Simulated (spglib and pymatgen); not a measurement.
HoRh in Pm-3m

```cif
data_HoRh
_chemical_formula_sum 'Ho1 Rh1'
_space_group_name_H-M_alt 'Pm-3m'
_space_group_IT_number 221
_space_group_name_Hall '-P 4 2 3'
_cell_length_a 3.38650
_cell_length_b 3.38650
_cell_length_c 3.38650
_cell_angle_alpha 90.000
_cell_angle_beta 90.000
_cell_angle_gamma 90.000
loop_
_atom_site_label
_atom_site_type_symbol
_atom_site_symmetry_multiplicity
_atom_site_Wyckoff_symbol
_atom_site_fract_x
_atom_site_fract_y
_atom_site_fract_z
_atom_site_occupancy
Ho1 Ho 1 a 0.00000 0.00000 0.00000 1
Rh1 Rh 1 b 0.50000 0.50000 0.50000 1
```

Question: What layers does a cut along (001) meet, and what is the surface unit cell?

Answer: Surface mesh 3.386 Å × 3.386 Å, angle 90.0°, area 11.47 Å². The stacking repeats (up to a lateral shift) every 3.386 Å. Layers (atoms within 0.1 Å grouped), per mesh:

| layer | height (Å) | atoms | gap to next (Å) |
|---|---|---|---|
| 1 | 0.00 | Rh | 1.69 |
| 2 | 1.69 | Ho | 1.69 |

Coordinates from mp-2163 of the Materials Project (computed, not measured). (spglib and pymatgen; tolerance 0.01 Å.)
